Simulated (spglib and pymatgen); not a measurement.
**Eu(ZnGe)2 in I4/mmm**

Space group I4/mmm (No. 139); a = b = 4.298 Å, c = 10.610 Å, α = β = γ = 90.00°

| atom | site | symmetry | x | y | z |
|---|---|---|---|---|---|
| Eu | 2a | 4/mmm | 0.0000 | 0.0000 | 0.0000 |
| Zn | 4d | -4m2 | 0.0000 | 0.5000 | 0.2500 |
| Ge | 4e | 4mm | 0.0000 | 0.0000 | 0.3813 |

Problem. Generate every atomic position in the conventional cell.

Solution. 10 atoms, in fractional coordinates:

| atom | x | y | z |
|---|---|---|---|
| Eu | 0.0000 | 0.0000 | 0.0000 |
| Eu | 0.5000 | 0.5000 | 0.5000 |
| Zn | 0.0000 | 0.5000 | 0.2500 |
| Zn | 0.0000 | 0.5000 | 0.7500 |
| Zn | 0.5000 | 0.0000 | 0.2500 |
| Zn | 0.5000 | 0.0000 | 0.7500 |
| Ge | 0.0000 | 0.0000 | 0.3813 |
| Ge | 0.0000 | 0.0000 | 0.6187 |
| Ge | 0.5000 | 0.5000 | 0.1187 |
| Ge | 0.5000 | 0.5000 | 0.8813 |

The structure is the DFT-relaxed one (GGA, GGA+U or r2SCAN) of Materials Project entry mp-20771. Analysis: spglib and pymatgen, 0.01 Å.
